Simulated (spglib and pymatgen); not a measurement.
Space group P2₁/c (No. 14); a = 5.511 Å, b = 4.650 Å, c = 5.558 Å, α = 90.00°, β = 113.30°, γ = 90.00°

| atom | site | symmetry | x | y | z |
|---|---|---|---|---|---|
| Ni | 2c | -1 | 0.0000 | 0.0000 | 0.5000 |
| Te | 2b | -1 | 0.5000 | 0.5000 | 0.5000 |
| O | 4e | 1 | 0.1712 | 0.3172 | 0.3603 |
| O | 4e | 1 | 0.6488 | 0.2143 | 0.3323 |

Task: Treat the ions as point charges Ni +2, Te +6, O -2: what are the Madelung potentials and the lattice sum per formula unit?

Result: Ewald energy -311.72 eV per NiTeO4 (-30077 kJ/mol). Potentials: Ni (2c) -29.14 V, Te (2b) -59.17 V, O (4e at 0.171, 0.317, 0.360) 23.45 V, O (4e at 0.649, 0.214, 0.332) 29.09 V (zero of potential: the cell average). This is the point-charge term alone, without repulsion, polarisation or covalency.

Structure: Materials Project mp-1220014, relaxed with DFT. Worked out with spglib and pymatgen to 0.01 Å.
